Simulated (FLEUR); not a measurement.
# FePt (Tetraferroplatinum): which magnetic order is lowest, part 2 of 2

Does FePt (Tetraferroplatinum) prefer parallel or opposed moments?

FLEUR MaX-R8.1; PBE; all-electron FLAPW, Dirac cores, scalar-relativistic bands.

So far, largest spin moment in the muffin-tin sphere (μB): step 2 (start 1: ferro +) 2.98; step 4 (run 3 (antiferro q=(0,0,1/2) +-)) 2.98; step 5 (run 4 (antiferro q=(0,1/2,1/2) +-)) 2.96; step 6 (order 5, typed as antiferro q=(1/2,1/2,0) +-) 2.79; step 7 (run 6 (antiferro q=(1/2,1/2,1/2) +-)) 2.97.

### 8. Start 7: no spin polarisation

Without spin polarisation no moment can form, so the difference from the other runs is what forming moments gains.

The k list default-1 (kpts.xml, not shown) is a Γ-centred 12×12×12 mesh.

Contents of inp.xml:

```
<?xml version="1.0" encoding="UTF-8" standalone="no"?>
<fleurInput fleurInputVersion="0.39">
   <comment>
      FePt
   </comment>
   <calculationSetup>
      <cutoffs Kmax="3.6" Gmax="10.8" GmaxXC="10.8" numbands="0"/>
      <scfLoop itmax="90" minDistance="0.00002" maxIterBroyd="15" imix="Anderson" alpha="0.05" precondParam="0.0" spinf="2.0" sdNocoIR="T"/>
      <coreElectrons ctail="T" frcor="F" kcrel="0" coretail_lmax="0"/>
      <xcFunctional name="pbe" relativisticCorrections="F"/>
      <magnetism jspins="1"/>
      <soc l_soc="F" theta="0.0" phi="0.0" spav="F"/>
      <expertModes spex="0" secvar="F"/>
      <geometryOptimization l_f="F" forcealpha="1.0" forcemix="BFGS" epsdisp="0.00001" epsforce="0.00001"/>
      <ldaU l_linMix="F" mixParam="0.05" spinf="1.0"/>
   </calculationSetup>
   <cell>
      <bzIntegration valenceElectrons="32.0" mode="hist" fermiSmearingEnergy="0.00183747">
         <kPointListSelection listName="default-1"/>
         <xi:include xmlns:xi="http://www.w3.org/2001/XInclude" href="kpts.xml"> </xi:include>
      </bzIntegration>
      <xi:include xmlns:xi="http://www.w3.org/2001/XInclude" href="sym.xml"> </xi:include>
      <bulkLattice scale="1.0">
         <bravaisMatrix>
            <row-1>    5.1466691003480998     0.0000000000000000     0.0000000000000000</row-1>
            <row-2>    0.0000000000000000     5.1466691003480998     0.0000000000000000</row-2>
            <row-3>    0.0000000000000000     0.0000000000000000     7.0297811835120001</row-3>
         </bravaisMatrix>
      </bulkLattice>
   </cell>
   <atomSpecies>
      <species name="Iron (Fe)" element="Fe" atomicNumber="26">
         <mtSphere radius="2.47" gridPoints="817" logIncrement="0.015"/>
         <atomicCutoffs lmax="10" lnonsphr="8"/>
         <electronConfig flipSpins="F">
            <coreConfig>(1s1/2) (2s1/2) (2p1/2) (2p3/2)</coreConfig>
            <valenceConfig>(3s1/2) (3p1/2) (3p3/2) (4s1/2) (3d3/2) (3d5/2)</valenceConfig>
            <stateOccupation state="(3d3/2)" spinUp="1.200000" spinDown="1.200000"/>
            <stateOccupation state="(3d5/2)" spinUp="1.800000" spinDown="1.800000"/>
         </electronConfig>
         <energyParameters s="4" p="4" d="3" f="4"/>
         <lo type="SCLO" l="0" n="3" eDeriv="0"/>
         <lo type="SCLO" l="1" n="3" eDeriv="0"/>
      </species>
      <species name="Platinum (Pt)" element="Pt" atomicNumber="78">
         <mtSphere radius="2.47" gridPoints="817" logIncrement="0.016"/>
         <atomicCutoffs lmax="10" lnonsphr="8"/>
         <electronConfig flipSpins="F">
            <coreConfig>(1s1/2) (2s1/2) (2p1/2) (2p3/2) (3s1/2) (3p1/2) (3p3/2) (4s1/2) (3d3/2) (3d5/2) (4p1/2) (4p3/2) (5s1/2) (4d3/2) (4d5/2) (4f5/2) (4f7/2)</coreConfig>
            <valenceConfig>(5p1/2) (5p3/2) (6s1/2) (5d3/2) (5d5/2)</valenceConfig>
            <stateOccupation state="(6s1/2)" spinUp="0.500000" spinDown="0.500000"/>
            <stateOccupation state="(5d3/2)" spinUp="1.800000" spinDown="1.800000"/>
            <stateOccupation state="(5d5/2)" spinUp="2.700000" spinDown="2.700000"/>
         </electronConfig>
         <energyParameters s="6" p="6" d="5" f="5"/>
         <lo type="SCLO" l="1" n="5" eDeriv="0"/>
      </species>
   </atomSpecies>
   <atomGroups>
      <atomGroup species="Iron (Fe)">
         <relPos label="                   1">.0000000000 .0000000000 .0000000000</relPos>
         <force calculate="T" relaxXYZ="TTT"/>
      </atomGroup>
      <atomGroup species="Platinum (Pt)">
         <relPos label="                   2">1.000/2.000 1.000/2.000 1.000/2.000</relPos>
         <force calculate="T" relaxXYZ="TTT"/>
      </atomGroup>
   </atomGroups>
   <output dos="F" band="F" slice="F">
      <bandDOS minEnergy="-.5*Htr" maxEnergy="0.5*Htr" sigma="0.015" storeEVData="T"/>
      <plotting iplot="0" polar="F">
         <plot TwoD="T" vec1="  1.0  0.0  0.0" vec2="  0.0  1.0  0.0" vec3="  0.0  0.0  1.0" zero="  0.0  0.0  0.0" file="plot"/>
      </plotting>
      <moessbauerParams electricFieldGradient="F" isomerShift="F" coreHyperfine="F" valenceHyperfine="F"/>
   </output>
</fleurInput>
```

Contents of crystal.txt:

```
FePt
&input film=F cartesian=F /
2.72350000000  0.00000000000  0.00000000000
0.00000000000  2.72350000000  0.00000000000
0.00000000000  0.00000000000  3.72000000000
1.8897261246
1.0 1.0 1.0

2
26 0.00000000000  0.00000000000  0.00000000000
78 0.50000000000  0.50000000000  0.50000000000

&kpt div1=12 div2=12 div3=12 gamma=T /
```

Launch:

```
$ OMP_NUM_THREADS=1 inpgen -f crystal.txt > inpgen.log  # inp.xml is then edited as shown
$ OMP_NUM_THREADS=1 mpirun -n 4 fleur_MPI > fleur.log
```

This step gave:

| Item | Value |
| --- | --- |
| free energy | -536595.5450 eV |
| program's band gap on this mesh (in a metal only a level spacing) | 0.001859 eV |
| final state | non-magnetic (no spin polarisation) |

It lies 731 meV a seeded atom over the first start.

### 9. The states side by side

Free energies are divided by the number of seeded atoms, so that cells of unlike size compare. Wavevectors q in the names are fractions of the primitive cell's reciprocal vectors.

Orders:

```csv
start,final state,typed order kept,energy over the lowest (meV a seeded atom),largest sphere moment (μB),net moment (μB a primitive cell),mesh matched
ferro +,ferromagnetic,yes,0,2.98,3.305,yes
"antiferro q=(0,1/2,0) +-",antiferromagnetic,yes,18.87,2.946,0,yes
"antiferro q=(0,0,1/2) +-",antiferromagnetic,yes,1.417,2.978,0,yes
"antiferro q=(0,1/2,1/2) +-",antiferromagnetic,yes,202.5,2.957,0,yes
"antiferro q=(1/2,1/2,0) +-",antiferromagnetic,yes,278.4,2.785,0,yes
"antiferro q=(1/2,1/2,1/2) +-",antiferromagnetic,yes,55.82,2.967,0,yes
no spin polarisation,non-magnetic,-,731.1,0,0,yes
```

### 10. Outcome

```
lowest state found                 : ferromagnetic (typed ferro +)
largest site spin moment           : 2.98 μB
next finished state                : antiferromagnetic, 1.42 meV a seeded atom higher
energy gained by spin polarisation : 731 meV a seeded atom
```

**Reading.** The lowest state found is ferromagnetic, reached from the start ferro +, with moments up to 2.98 μB. The two lowest states lie so close that the mesh, the functional or spin–orbit coupling could swap them. This is the lowest of 7 finished starts, no proof of the ground state.

[Logs and program files are shortened in this print: banners, set-up blocks, solver, clock and traceback lines can be left out without a mark of their own.]

[Logs are printed without paths, hosts, clocks, repeated set-up lines and the standing remarks that a program may print on its own settings, such as how far it seeks lower states.]

[Hosts, paths, dates, database ids (printed as entryN), source tags and the programs' standing remarks are cut or masked in the printed files.]

[Where a cell is said to come from a database of computed structures, the database is the Materials Project.]
